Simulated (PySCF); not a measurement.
Zn(Cl)(GeH3) (ClGeH₃Zn), SMILES [GeH3][Zn][Cl]. Atoms are numbered in the order given.

```xyz
6

Zn     0.0000     0.0000    -0.5974
Cl     0.0000     0.0000    -2.7301
Ge     0.0000     0.0000     1.7900
H      1.2465     0.7197     2.3506
H     -1.2465     0.7197     2.3506
H      0.0000    -1.4394     2.3506
```
Charge 0, spin multiplicity 1.

The structure is a stationary point at B3LYP-D3(BJ)/def2-SVP. The structure was generated by enumeration; whether it is a known compound was not checked.

Method: PBE/def2-TZVPD (PySCF).

Mulliken values depend strongly on the basis, most of all with diffuse functions as here. ESP charges are fitted to the potential on shells at 1.4 to 2.0 van der Waals radii. Atomic charges (e):

```
atom  Mulliken  meta-Löwdin  ESP fit
----  --------  -----------  -------
Zn1      -0.07         1.00     0.48
Cl2      -0.18        -0.67    -0.35
Ge3       0.16        -0.27    -0.16
H4        0.03        -0.02     0.01
H5        0.03        -0.02     0.01
H6        0.03        -0.02     0.01
```
